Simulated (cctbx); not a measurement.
# Which space group?

Cell: a = 3.7780 Å, b = 3.7780 Å, c = 3.7780 Å, α = 90.00°, β = 90.00°, γ = 90.00°. Expected content of the cell: Yb1 Mg1.

Simulated single-crystal data (cctbx): Mo Kα, λ = 0.71073 Å, to d = 0.8 Å, 95 % of the full sphere, strongest reflection 5000 counts, noise from counting, a 6 % proportional error and a noise floor of 15 counts (s.d.); no absorption.

Tests on the unmerged data give:

```text
437 reflections to d = 0.805 A
centring   violations  <I/sigma> of those
    A        217 of   217     14.5
    B        220 of   220     14.4
    C        221 of   221     14.5
    I        226 of   226     14.0
    R        295 of   295     14.5
    F        329 of   329     14.4
Laue class    unique    Rint  (classes that these axes allow; Friedel mates merged)
P -1              230   0.034
P 1 2/m 1         134   0.044
P 1 1 2/m         134   0.044
P 2/m 1 1         134   0.041
P m m m            86   0.047
P 4/m              69   0.049
P 4/m m m          51   0.050
R -3 :R            78   0.048
R -3 m :R          53   0.050
P m -3             30   0.051
P m -3 m           23   0.052
space group    extra absences  I>4sigma  <I/sigma>
P 4 3 2                 0          0         -  acentric
P -4 3 m                0          0         -  acentric
P m -3 m                0          0         -  centric
Wilson B = 1.28 A^2   <|E^2-1|> = 0.610 (0.968 centric, 0.736 acentric)   E^2>4: 0.0 %
shell (A)         n   <I/sigma>
 3.78 - 1.15     10     53.4
 1.15 - 0.92      5     55.7
 0.92 - 0.81      8     63.8
```

Q: Read the symmetry from these tables.

Every centring test has many violations, so the lattice is primitive.

Rint stays low (0.034 to 0.052) up to P m -3 m, the highest class in these axes.

3 settings pass the absence test. No glide or screw absences show, which leaves P 4 3 2, P -4 3 m and P m -3 m.

⟨|E²−1|⟩ = 0.610 leans to a non-centrosymmetric structure, or to twinning, which lowers it. Here that hint misleads: the statistic assumes many like atoms on general positions, and few, heavy or special-position atoms break it. The Wilson B of 1.28 Å² means U ≈ 0.0162 Å².

The true group is Pm-3m (no. 221), Laue class m-3m, centrosymmetric. The tables only narrow the choice to the tied entries; cell content, site symmetry and trial solutions must settle it.

The model is made up (kin elements in a known structure type, no relaxation), so it says nothing on whether the phase exists.

Run time: 0.46 s on 1 thread of Arm Neoverse V2, shared host (cctbx, space-group search, YbMg).

[Logs are printed without paths, hosts, clocks, repeated set-up lines and the standing remarks that a program may print on its own settings, such as how far it seeks lower states.]
